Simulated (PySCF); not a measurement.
Gas-phase reaction: 2 GaNH2 → 2 GaH + H2 + 2 N

Method: PySCF energies (xtb for GFN2) plus ideal-gas RRHO corrections (1 bar). † marks an energy on the PBE0/def2-TZVP geometry and frequencies; other levels use their own. MP2 freezes the core. 6-31G* has spherical d functions here. Open shells (unrestricted): N (multiplicity 4); the rest are closed-shell singlets. GFN2 has no spin-polarisation term. B3LYP is the form with VWN-RPA correlation. Ga: all electrons, no relativistic terms. GaNH2, GaH: computed as isolated molecules; such fragments, hydroxides, amides, oligomers or adducts are transient or little studied in the gas. MP2 isn't extrapolated to the basis-set limit; its ΔH°(298 K) is 1107.2 kJ in def2-SVP and 1197.4 kJ in def2-TZVPP. The harmonic model lacks anharmonicity and excited electronic states, which grow with temperature; levels with a mode under 35 cm⁻¹ are left out.

ΔH° and ΔS° at 298 K: B3LYP/6-31G* 1120 kJ, 332 J/K; GFN2-xTB 1867 kJ, 337 J/K; HF/def2-TZVP† 629 kJ, 334 J/K; M06-2X/def2-TZVP† 1189 kJ, 334 J/K; MP2/def2-SVP† 1107 kJ, 334 J/K; MP2/def2-TZVPP† 1197 kJ, 334 J/K.

**Question.** With the heat capacities included, give log10 K (1 bar) at 500, 800, 1600, 1800, 2000 K from B3LYP/6-31G*, GFN2-xTB, HF/def2-TZVP†, M06-2X/def2-TZVP†, MP2/def2-SVP†, MP2/def2-TZVPP†.

**Answer.** 
```json
[
 {"T (K)": "500", "B3LYP/6-31G*": "-99.5", "GFN2-xTB": "-177.3", "HF/def2-TZVP†": "-48.1", "M06-2X/def2-TZVP†": "-106.6", "MP2/def2-SVP†": "-98.1", "MP2/def2-TZVPP†": "-107.5"},
 {"T (K)": "800", "B3LYP/6-31G*": "-55.4", "GFN2-xTB": "-103.8", "HF/def2-TZVP†": "-23.2", "M06-2X/def2-TZVP†": "-59.8", "MP2/def2-SVP†": "-54.4", "MP2/def2-TZVPP†": "-60.3"},
 {"T (K)": "1600", "B3LYP/6-31G*": "-18.4", "GFN2-xTB": "-42.4", "HF/def2-TZVP†": "-2.3", "M06-2X/def2-TZVP†": "-20.6", "MP2/def2-SVP†": "-17.9", "MP2/def2-TZVPP†": "-20.8"},
 {"T (K)": "1800", "B3LYP/6-31G*": "-14.3", "GFN2-xTB": "-35.5", "HF/def2-TZVP†": "0.1", "M06-2X/def2-TZVP†": "-16.2", "MP2/def2-SVP†": "-13.8", "MP2/def2-TZVPP†": "-16.4"},
 {"T (K)": "2000", "B3LYP/6-31G*": "-11.0", "GFN2-xTB": "-30.1", "HF/def2-TZVP†": "1.9", "M06-2X/def2-TZVP†": "-12.7", "MP2/def2-SVP†": "-10.6", "MP2/def2-TZVPP†": "-12.9"}
]
```
